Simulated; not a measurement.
Species: C₂H₃NO₂, SMILES `C(NC=O)=O` (charge 0, multiplicity 1), formula C2H3NO2.

Task: How many basis functions does frozen-core CCSD(T)/cc-pVTZ // PBE0-D4/def2-TZVP use, how many core orbitals are frozen, and how many electrons are correlated?

Result: 192 basis functions and 5 frozen orbitals, which leaves 28 correlated electrons. Core time is of the order of minutes.
